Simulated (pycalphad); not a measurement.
Source of the numbers: pycalphad with the COST 507 light-alloy database (1999); pressure 1 atm. These are 1990s assessments: newer ones move some temperatures and phases.

Molar enthalpy of Al-23.51Sn-0.36Zn (at.%) in equilibrium (SER reference):

```
T (°C)  H (kJ/mol)                   phases
------  ----------  -----------------------
827          36.58                   liquid
787          35.34                   liquid
747          34.10                   liquid
707          32.87                   liquid
667          31.63                   liquid
627          30.39                   liquid
587          25.49             liquid + fcc
547          19.49             fcc + liquid
507          17.13             fcc + liquid
467          15.28             fcc + liquid
427          13.67             fcc + liquid
387          12.21             fcc + liquid
347          10.86             fcc + liquid
307           9.57             fcc + liquid
267           8.35             fcc + liquid
227           6.29  fcc + bct (Sn) + liquid
187           4.32           fcc + bct (Sn)
147           3.22           fcc + bct (Sn)
107           2.15           fcc + bct (Sn)
```

Cooling from 627 °C to 187 °C, across the freezing range, releases 26.1 kJ/mol, or 536 J/g. The slope is 31 J/(mol K) in the liquid and 27 J/(mol K) just below the solidus, where it includes any heat of precipitation. Liquidus 593 °C, solidus 226 °C. Changes were sought between steps of 40 K, so a narrower field can be missed.
